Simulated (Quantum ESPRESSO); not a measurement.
## Quick settings and what they miss: YCu (P1, 2 atoms in the cell)

Self-consistent single point.

```
CELL_PARAMETERS angstrom
      3.45812     0.00000     0.00000
      0.00000     3.45812     0.00000
      0.00000     0.00000     3.45812
ATOMIC_POSITIONS crystal
  Y  0.99551 0.99469 0.99825
  Cu 0.50449 0.50531 0.50175
```

Computed with LDA (PZ), GBRV 1.5 ultrasoft (LDA) pseudopotentials (plane waves; Quantum ESPRESSO).

Base settings: ecutwfc = 50 Ry; ecutrho = 400 Ry; occupations = smearing; smearing = marzari-vanderbilt; degauss = 0.0147 Ry; potentials = {Y: y_lda_v1.4.uspp.F.UPF, Cu: cu_lda_v1.2.uspp.F.UPF}; K_POINTS = automatic 8 8 8 0 0 0; conv_thr = 1e-09 Ry; mixing_beta = 0.7.

Tight run (finer mesh or higher cutoff; not a proven limit): ecutwfc: 50 Ry → 70 Ry; ecutrho: 400 Ry → 560 Ry; conv_thr: 1e-09 Ry → 7.3e-11 Ry; K_POINTS: automatic 8 8 8 0 0 0 → automatic 11 11 11 0 0 0. It gave Fermi level (on the code's own zero) 12.09 eV; pressure -5.19 GPa; largest force (vector length) 0.116 eV/Å.

Quick runs, as changes from the base:
- A: the base itself
- B: ecutwfc: 50 Ry → 30 Ry; ecutrho: 400 Ry → 240 Ry; smearing: marzari-vanderbilt → methfessel-paxton; degauss: 0.0147 Ry → 0.019992 Ry; conv_thr: 1e-09 Ry → 7.3e-05 Ry; K_POINTS: automatic 8 8 8 0 0 0 → automatic 1 1 1 0 0 0
- C: ecutwfc: 50 Ry → 25 Ry; ecutrho: 400 Ry → 200 Ry; smearing: marzari-vanderbilt → methfessel-paxton; degauss: 0.0147 Ry → 0.036749 Ry; K_POINTS: automatic 8 8 8 0 0 0 → automatic 8 8 8 1 1 1
- D: ecutwfc: 50 Ry → 40 Ry; ecutrho: 400 Ry → 320 Ry; K_POINTS: automatic 8 8 8 0 0 0 → automatic 6 6 6 0 0 0
- E: ecutwfc: 50 Ry → 25 Ry; ecutrho: 400 Ry → 200 Ry; smearing: marzari-vanderbilt → methfessel-paxton; K_POINTS: automatic 8 8 8 0 0 0 → automatic 2 2 2 0 0 0
- F: ecutwfc: 50 Ry → 35 Ry; ecutrho: 400 Ry → 280 Ry; smearing: marzari-vanderbilt → gaussian; degauss: 0.0147 Ry → 0.019992 Ry; K_POINTS: automatic 8 8 8 0 0 0 → automatic 8 8 8 1 1 1

Energies are extrapolated to zero smearing width, which holds to low order in the width alone (under cold and Methfessel-Paxton smearing the free energy itself is taken).

Dashes: pressure of B, not trusted under this conv_thr with d or f elements; time of B, E, under 30 s.

The count of work is k-points × plane waves × bands × iterations; it is no time. Core times come from one kind of shared machine and are given to one figure; runs under 30 s give none.

The starting cell comes from a database of computed structures (which also holds hypothetical and non-ambient phases and stackings), without a prior relaxation at this level. Its atoms were displaced at random from the sites of space group no. 221. Spin polarisation is off. In the base run, with a pressure of about -5 GPa the cell is away from its equilibrium volume at this level.

```tsv
run	energy less tight (meV/atom)	pressure less tight (GPa)	largest miss in a force vector (eV/Å)	count of work / tight	core time / tight (rough)
A	7.4	-0.27	0.001	0.29	0.3
B	-682.3	–	0.220	0.00017	–
C	3745.8	-179.86	0.023	0.13	0.2
D	19.6	0.33	0.001	0.058	0.09
E	3695.3	-182.64	0.087	0.0018	–
F	62.6	-3.78	0.000	0.12	0.1
```

Among the runs at the tight run's level, the energy misses run from 7.4 to 3745.8 meV/atom.
